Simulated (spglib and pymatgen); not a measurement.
Simulated powder pattern, Cu Kα1, λ = 1.54056 Å (kinematic, ideal powder, no thermal factors, no anomalous dispersion; the 14 strongest lines at most, above 1 %, up to 2θ = 90°):

```csv
2θ (°),I/Imax (%)
10.05,100
20.18,8.8
31.32,24
32.57,3.2
34.56,19
37.19,10
40.35,12
43.95,9.1
47.93,7.6
54.95,6.0
56.02,8.5
56.82,4.6
59.15,3.5
79.02,3.7
```

Problem. To which candidate does the pattern belong?
(A) TaS2, R3m, hexagonal axes (No. 160), a = b = 3.3376 Å, c = 18.9852 Å, α = β = 90.00°, γ = 120.00°
(B) TaS2, P6₃/mmc (No. 194), a = b = 3.3390 Å, c = 17.5855 Å, α = β = 90.00°, γ = 120.00°
(C) TaS2, Fmm2 (No. 42), a = 3.3435 Å, b = 22.8620 Å, c = 5.7915 Å, α = β = γ = 90.00°
(D) TaS2, P-3m1 (No. 164), a = b = 3.3829 Å, c = 6.1680 Å, α = β = 90.00°, γ = 120.00°

Solution. B, TaS2, P6₃/mmc (No. 194), a = b = 3.3390 Å, c = 17.5855 Å, α = β = 90.00°, γ = 120.00°

Other candidates: TaS2, DFT-relaxed, Materials Project mp-10014; TaS2, DFT-relaxed, Materials Project mp-1411; TaS2, DFT-relaxed, Materials Project mp-1690.

Coordinates from mp-1072086 of the Materials Project (computed, not measured). Analysis: spglib and pymatgen, 0.01 Å.
